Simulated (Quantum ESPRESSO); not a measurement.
## V3Fe5: parallel and opposed starts

Aim: find out which collinear order of V3Fe5 costs least.

Main program and level: Quantum ESPRESSO 7.5; PBE; plane waves with GBRV 1.5 PBE potentials, no spin-orbit coupling.

This is a report of a sequence of runs, with most program output left out.

**1. Set-up**

The structure is orthorhombic, space group Pmm2 (No. 25). Conventional cell: a = 2.928 Å, b = 5.855 Å, c = 5.855 Å, α = 90.00°, β = 90.00°, γ = 90.00°. Fe has 2 V at 2.54 Å and 6 Fe at 2.54 Å nearest. V has 4 Fe at 2.54 Å and 4 V at 2.54 Å nearest. V has 2 V at 2.54 Å and 6 Fe at 2.54 Å nearest. Nearest to Fe lie 4 V at 2.54 Å and 4 Fe at 2.54 Å. Fe has 4 V at 2.54 Å and 4 Fe at 2.54 Å nearest. Nearest to Fe lie 4 V at 2.54 Å and 4 Fe at 2.54 Å. Farther neighbours are not listed.

The cell was typed by rule, not taken from a database of measured structures.

**2. Run 1, typed as ferro ++++++++**

The signs are those of the starting moments on the seeded atoms, the atoms that are given a moment.

Input file pw.in:

```
&CONTROL
  calculation = 'scf'
  prefix = 'pwscf'
  outdir = './tmp'
  pseudo_dir = './pseudo'
  disk_io = 'nowf'
/
&SYSTEM
  ibrav = 0
  celldm(1) = 8
  nat = 8
  ntyp = 2
  ecutwfc = 40
  ecutrho = 280
  nbnd = 82
  occupations = 'smearing'
  smearing = 'fd'
  degauss = 0.00367493
  nspin = 2
  starting_magnetization(1) = 0.1562
  starting_magnetization(2) = 0.0769
/
&ELECTRONS
  conv_thr = 1.6d-08
  electron_maxstep = 150
  mixing_beta = 0.3
/
ATOMIC_SPECIES
Fe     55.8450 fe_pbe_v1.5.uspp.F.UPF
V      50.9415 v_pbe_v1.4.uspp.F.UPF
CELL_PARAMETERS alat
   1.3830433074605    0.0000000000000    0.0000000000000
   0.0000000000000    1.3830433074605    0.0000000000000
   0.0000000000000    0.0000000000000    0.6915216537302
ATOMIC_POSITIONS crystal
Fe      0.0000000000    0.0000000000    0.0000000000
V       0.2500000000    0.2500000000    0.5000000000
V       0.0000000000    0.5000000000    0.0000000000
Fe      0.2500000000    0.7500000000    0.5000000000
Fe      0.5000000000    0.0000000000    0.0000000000
Fe      0.7500000000    0.2500000000    0.5000000000
V       0.5000000000    0.5000000000    0.0000000000
Fe      0.7500000000    0.7500000000    0.5000000000
K_POINTS automatic
6 6 11 0 0 0
```

On the command line:

```bash
> OMP_NUM_THREADS=1 mpirun -n 4 pw.x -nk 4 -in pw.in > pw.out
```

The job ended after 4.1 min (4 MPI ranks of AMD EPYC 9B45 (Zen 5), shared host; peak memory 1.2 GiB).

Spin moment in the atom's sphere by atom:

| atom | spin moment in the atom's sphere (μB) |
| --- | --- |
| Fe1 | 2.39 |
| V2 | -0.42 |
| V3 | -0.67 |
| Fe4 | 2.09 |
| Fe5 | 2.39 |
| Fe6 | 1.96 |
| V7 | -0.67 |
| Fe8 | 2.12 |

Read from the output:

```
smearing term TS       : 0.05591 eV
magnetization          : 8.513 μB
absolute magnetization : 13.51 μB
final state            : ferrimagnetic
```

The typed signs were not kept.

Spin density in the ab plane at fractional z = 0.000, with atoms of Fe and V within 0.2 Å of it.

Ten even steps from '0' (-0.6 e/Å³) to '9' (4.9 e/Å³), each cell a mean:
```
7311111573111114
2111111121111111
1111111111111111
1111111111111111
0011110000111100
0001100000011000
0001100000000000
0001110000000000
0001110000000000
0011110000000000
0011111000011100
1111111111111111
1111111111111111
1111111111111111
4211111242111113
9411112794111127
```
Columns run along a (5.9 Å), rows up along b (5.9 Å). Atoms in or near the plane, at fractional coordinates: Fe at (0.00, 0.00), V at (0.00, 0.50), Fe at (0.50, 0.00), V at (0.50, 0.50).

Valence density in the ab plane at fractional z = 0.000, with atoms of Fe and V within 0.2 Å of it. It is the smooth field of the valence electrons, not physical close to the nuclei.

Values in e/Å³, 16 rows by 16 columns, each cell a mean:
```
19  7  1  0  0  0  2 14 19  7  1  0  0  0  2 14
 3  1  0  0  0  0  1  2  3  1  0  0  0  0  1  2
 0  0  0  0  0  0  0  0  0  0  0  0  0  0  0  0
 0  0  0  0  0  0  0  0  0  0  0  0  0  0  0  0
 0  0  0  0  0  0  0  0  0  0  0  0  0  0  0  0
 1  1  0  0  0  0  0  1  1  1  0  0  0  0  0  1
 7  3  1  0  0  0  1  5  7  3  1  0  0  0  1  5
 6  7  1  0  0  0  3 10  6  7  1  0  0  0  3 10
10  5  1  0  0  0  2  9 10  5  1  0  0  0  2  9
 3  1  0  0  0  0  1  2  3  1  0  0  0  0  1  2
 0  0  0  0  0  0  0  0  0  0  0  0  0  0  0  0
 0  0  0  0  0  0  0  0  0  0  0  0  0  0  0  0
 0  0  0  0  0  0  0  0  0  0  0  0  0  0  0  0
 1  1  0  0  0  0  0  1  1  1  0  0  0  0  0  1
10  3  1  0  0  0  1  7 10  3  1  0  0  0  1  7
22 10  1  0  0  0  3 19 22 10  1  0  0  0  3 19
```
Columns run along a (5.9 Å), rows up along b (5.9 Å). Atoms in or near the plane, at fractional coordinates: Fe at (0.00, 0.00), V at (0.00, 0.50), Fe at (0.50, 0.00), V at (0.50, 0.50).

**3. Start 2: ferri +−−+++−+**

Edit pw.in of step 2 so:

```diff
@@ -14,3 +14,3 @@
   ecutrho = 280
-  nbnd = 82
+  nbnd = 79
   occupations = 'smearing'
@@ -20,3 +20,3 @@
   starting_magnetization(1) = 0.1562
-  starting_magnetization(2) = 0.0769
+  starting_magnetization(2) = -0.0769
 /
```

The job ended after 3.7 min (4 MPI ranks; peak memory 1.1 GiB).

Spin moment in the atom's sphere by atom:

| atom | spin moment in the atom's sphere (μB) |
| --- | --- |
| Fe1 | 2.39 |
| V2 | -0.42 |
| V3 | -0.67 |
| Fe4 | 2.09 |
| Fe5 | 2.39 |
| Fe6 | 1.96 |
| V7 | -0.67 |
| Fe8 | 2.12 |

Numbers from this step:

| Quantity | Value |
| --- | --- |
| smearing term TS | 0.05592 eV |
| magnetization | 8.513 μB |
| absolute magnetization | 13.51 μB |
| final state | ferrimagnetic |

Spin density in the ab plane at fractional z = 0.000, with atoms of Fe and V within 0.2 Å of it.

Values in e/Å³, 16 rows by 16 columns, each cell a mean:
```
 3.5  1.2  0.2  0.0  0.0  0.1  0.5  2.3  3.4  1.1  0.2  0.0  0.0  0.1  0.4  2.1
 0.7  0.2  0.0  0.0  0.0  0.0  0.1  0.5  0.7  0.2  0.0  0.0  0.0  0.0  0.1  0.4
 0.1  0.0  0.0  0.0  0.0  0.0  0.0  0.1  0.1  0.0  0.0  0.0  0.0  0.0  0.0  0.1
 0.0  0.0  0.0  0.0  0.0  0.0  0.0  0.0  0.0  0.0  0.0  0.0  0.0  0.0  0.0  0.0
 0.0  0.0  0.0  0.0  0.0  0.0  0.0  0.0  0.0  0.0  0.0  0.0  0.0  0.0  0.0  0.0
-0.1 -0.1  0.0  0.0  0.0  0.0 -0.1 -0.1 -0.1 -0.1  0.0  0.0  0.0  0.0  0.0 -0.1
-0.3 -0.2 -0.1  0.0  0.0  0.0 -0.1 -0.3 -0.3 -0.2 -0.1  0.0  0.0  0.0 -0.1 -0.2
-0.6 -0.4 -0.1  0.0  0.0  0.0 -0.2 -0.6 -0.5 -0.2 -0.1  0.0  0.0 -0.1 -0.1 -0.4
-0.5 -0.2  0.0  0.0  0.0  0.0 -0.1 -0.4 -0.5 -0.3 -0.1  0.0  0.0 -0.1 -0.2 -0.5
-0.1 -0.1  0.0  0.0  0.0  0.0  0.0 -0.1 -0.1 -0.1 -0.1  0.0  0.0  0.0 -0.1 -0.1
 0.0  0.0  0.0  0.0  0.0  0.0  0.0  0.0  0.0  0.0  0.0  0.0  0.0  0.0  0.0  0.0
 0.0  0.0  0.0  0.0  0.0  0.0  0.0  0.0  0.0  0.0  0.0  0.0  0.0  0.0  0.0  0.0
 0.0  0.0  0.0  0.0  0.0  0.0  0.0  0.0  0.0  0.0  0.0  0.0  0.0  0.0  0.0  0.0
 0.3  0.1  0.0  0.0  0.0  0.0  0.0  0.2  0.3  0.1  0.0  0.0  0.0  0.0  0.0  0.2
 1.8  0.6  0.1  0.0  0.0  0.0  0.2  1.1  1.9  0.6  0.1  0.0  0.0  0.0  0.3  1.2
 4.8  1.9  0.3  0.0  0.0  0.1  0.7  3.4  4.9  2.0  0.3  0.0  0.0  0.1  0.7  3.6
```
Columns run along a (5.9 Å), rows up along b (5.9 Å). Atoms in or near the plane, at fractional coordinates: Fe at (0.00, 0.00), V at (0.00, 0.50), Fe at (0.50, 0.00), V at (0.50, 0.50).

Valence density in the ab plane at fractional z = 0.000, with atoms of Fe and V within 0.2 Å of it. It is the smooth field of the valence electrons, not physical close to the nuclei.

Ten steps, logarithmic in the rise over the least value, from '_' (0 e/Å³) to '@' (22 e/Å³), each cell a mean:
```
@@##::____..++@@@@##::____..++%%
++--..______::++++--..______::++
..____________....____________..
________________________________
________________________________
--::________..::--::________..::
##++::______--**##++::______--**
####--____..++%%####--____..++%%
%%**--____..==%%%%**::____..==%%
++--..______::==++--..______::==
..____________....____________..
________________________________
________________________________
--::________..----::________..::
%%**::____..--##%%**::______--##
@@%%--____..++@@@@%%--____..++@@
```
Columns run along a (5.9 Å), rows up along b (5.9 Å). Atoms in or near the plane, at fractional coordinates: Fe at (0.00, 0.00), V at (0.00, 0.50), Fe at (0.50, 0.00), V at (0.50, 0.50).

**4. Start 3: no spin polarisation**

Edit pw.in of step 3 so:

```diff
@@ -14,3 +14,3 @@
   ecutrho = 280
-  nbnd = 79
+  nbnd = 74
   occupations = 'smearing'
@@ -18,5 +18,2 @@
   degauss = 0.00367493
-  nspin = 2
-  starting_magnetization(1) = 0.1562
-  starting_magnetization(2) = -0.0769
 /
```

Elapsed: 82 s, on 4 MPI ranks; peak memory 0.79 GiB.

Numbers from this step:

| Item | Value |
| --- | --- |
| smearing term TS | 0.1833 eV |
| final state | non-magnetic (no spin polarisation) |

**5. The states side by side**

An order is kept where moments of 0.15 μB or more survive with the typed signs; meshes match where a doubled cell samples the same k points as the first cell.

Ferrimagnetic means that a moment over 0.15 μB on a transition or rare-earth metal, induced ones included, opposes the net moment. Orders:

| start | final state | typed order kept | energy over the lowest (meV a seeded atom) | largest site moment (μB) | net moment (μB a cell of the first run) | mesh matched | CPU time (s) |
| --- | --- | --- | --- | --- | --- | --- | --- |
| ferro ++++++++ | ferrimagnetic | no | 0 | 2.394 | 8.513 | yes | 986.5 |
| ferri +--+++-+ | ferrimagnetic | yes | 0 | 2.394 | 8.513 | yes | 897 |
| no spin polarisation | non-magnetic | - | 265.2 | 0 | 0 | yes | 329.2 |

**6. Summary of results**

| Quantity | Value |
| --- | --- |
| lowest state found | ferrimagnetic (from ferro ++++++++ and ferri +--+++-+) |
| largest site moment | 2.39 μB |
| state without moments | 265 meV a seeded atom higher |

1 start left the typed signs, so such an energy belongs to the state reached, not the one typed. This is the lowest of 3 collinear or spinless starts, no proof of the ground state. The cell was built by rule and the atoms were not relaxed, which can move these energies.

[Logs and program files are shortened in this print: banners, set-up blocks, solver, clock and traceback lines can be left out without a mark of their own.]

[Logs are printed without paths, hosts, clocks, repeated set-up lines and the standing remarks that a program may print on its own settings, such as how far it seeks lower states.]

[Hosts, paths, dates, database ids (printed as entryN), source tags and the programs' standing remarks are cut or masked in the printed files.]

[Where a cell is said to come from a database of computed structures, the database is the Materials Project.]
